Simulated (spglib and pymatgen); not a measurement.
Simulated powder pattern, Co Kα, λ = 1.79026 Å (kinematic, ideal powder, no thermal factors, no anomalous dispersion; the 14 strongest lines at most, above 1 %, up to 2θ = 90°):

```tsv
2θ (°)	I/Imax (%)
23.38	54
28.42	34
32.93	14
33.67	24
37.12	100
37.62	9.4
47.40	13
47.81	23
56.56	11
58.81	20
62.49	20
64.16	8.4
69.50	15
71.62	13
```

Question: Pick the candidate that matches the pattern.
A. CsCdCl3, Pm-3m (No. 221), a = b = c = 5.2644 Å, α = β = γ = 90.00°
B. CsMgCl3, P6₃/mmc (No. 194), a = b = 7.2929 Å, c = 6.1816 Å, α = β = 90.00°, γ = 120.00°
C. Rb2MgCl4, I4/mmm (No. 139), a = b = 4.9898 Å, c = 16.2104 Å, α = β = γ = 90.00°
D. CsPbCl3, Pm-3m (No. 221), a = b = c = 5.6798 Å, α = β = γ = 90.00°

Answer: B, CsMgCl3, P6₃/mmc (No. 194), a = b = 7.2929 Å, c = 6.1816 Å, α = β = 90.00°, γ = 120.00°

Other candidates: Rb2MgCl4, DFT-relaxed, Materials Project mp-1025227; CsPbCl3, DFT-relaxed, Materials Project mp-23037; CsCdCl3, DFT-relaxed, Materials Project mp-568544.

Structure: Materials Project mp-23004, relaxed with DFT. Worked out with spglib and pymatgen to 0.01 Å.
